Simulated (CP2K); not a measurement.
CP2K 2026.2, DFT, PBE, Gaussian and plane waves, DZVP-MOLOPT bases, GTH-PBE potentials: diamond-structure Si, atoms displaced (Si64), 64 atoms. Basis and mesh were picked for this test and aren't claimed converged.

```yaml
cell: 10.86, 10.86, 10.86 Å; 90, 90, 90°
distance_to_the_nearest_atom: 2.25 to 2.37 Å
task: scf
basis: Si=DZVP-MOLOPT-SR-GTH-q4
GLOBAL/RUN_TYPE: ENERGY_FORCE
GLOBAL/PRINT_LEVEL: LOW
QS/METHOD: GPW
QS/EPS_DEFAULT: 1e-12
MGRID/CUTOFF: 280 Ry
MGRID/REL_CUTOFF: 50 Ry
SCF/SCF_GUESS: ATOMIC
SCF/EPS_SCF: 1e-06
SCF/OUTER_SCF/EPS_SCF: 1e-06
GLOBAL/PREFERRED_DIAG_LIBRARY: ELPA (default)
SCF/OT/ALGORITHM: STRICT (default)
MGRID/NGRIDS: 4 (default)
basis_functions: 832
```

Machine A. Hardware: AMD EPYC (Zen 5), 96 cores on 1 socket, no SMT, 12 L3 cache groups.

Machine B. It runs on a single node (Intel Xeon 6 (Granite Rapids), 96 cores on 1 socket, 2 hardware threads a core, 3 L3 cache groups, 3 NUMA nodes).

Each time is the median wall time of two to five repeats, run one at a time on the otherwise empty machine; start-up is included. Unless noted, each process is bound to its own block of adjacent cores. Build: conda-forge: MPICH, OpenMP, OpenBLAS, FFTW, ScaLAPACK, ELPA, COSMA, DBCSR on BLAS. Other compilers and libraries give other times. Scratch files lie in a memory file system.

All on 32 ranks. Base settings, kept where nothing else is said: SCF/MAX_SCF = 25, SCF/OT/MINIMIZER = DIIS, SCF/OT/PRECONDITIONER = FULL_SINGLE_INVERSE, SCF/OUTER_SCF/MAX_SCF = 12, SCF/OT/N_HISTORY_VEC = 7 (default). On machine A:

```tsv
run	wall time on A
the base settings	8.3 s
SCF/MAX_SCF = 5, SCF/OUTER_SCF/MAX_SCF = 60	7.4 s
SCF/OT/PRECONDITIONER = FULL_ALL	7.2 s
SCF/OT/N_HISTORY_VEC = 3	8.9 s
SCF/OT/PRECONDITIONER = FULL_SINGLE	9.8 s
SCF/OT/MINIMIZER = SD, SCF/OT/PRECONDITIONER = FULL_ALL	17 s
SCF/MAX_SCF = 10, SCF/OUTER_SCF/MAX_SCF = 30	7.1 s
SCF/OT/MINIMIZER = CG, SCF/OT/PRECONDITIONER = FULL_ALL	9.4 s
```

Question: How long do the same runs take on the second machine?

Answer: 
```json
[
 {"run": "the base settings", "A": "8.3 s", "B": "10 s", "B over A": "1.3"},
 {"run": "SCF/MAX_SCF = 5, SCF/OUTER_SCF/MAX_SCF = 60", "A": "7.4 s", "B": "9.4 s", "B over A": "1.3"},
 {"run": "SCF/OT/PRECONDITIONER = FULL_ALL", "A": "7.2 s", "B": "9.1 s", "B over A": "1.3"},
 {"run": "SCF/OT/N_HISTORY_VEC = 3", "A": "8.9 s", "B": "11 s", "B over A": "1.3"},
 {"run": "SCF/OT/PRECONDITIONER = FULL_SINGLE", "A": "9.8 s", "B": "13 s", "B over A": "1.3"},
 {"run": "SCF/OT/MINIMIZER = SD, SCF/OT/PRECONDITIONER = FULL_ALL", "A": "17 s", "B": "21 s", "B over A": "1.3"},
 {"run": "SCF/MAX_SCF = 10, SCF/OUTER_SCF/MAX_SCF = 30", "A": "7.1 s", "B": "8.9 s", "B over A": "1.3"},
 {"run": "SCF/OT/MINIMIZER = CG, SCF/OT/PRECONDITIONER = FULL_ALL", "A": "9.4 s", "B": "12 s", "B over A": "1.3"}
]
```

B takes 1.3 to 1.3 times the time of A. The shortest run is SCF/MAX_SCF = 10, SCF/OUTER_SCF/MAX_SCF = 30 on both, with others too close to call.
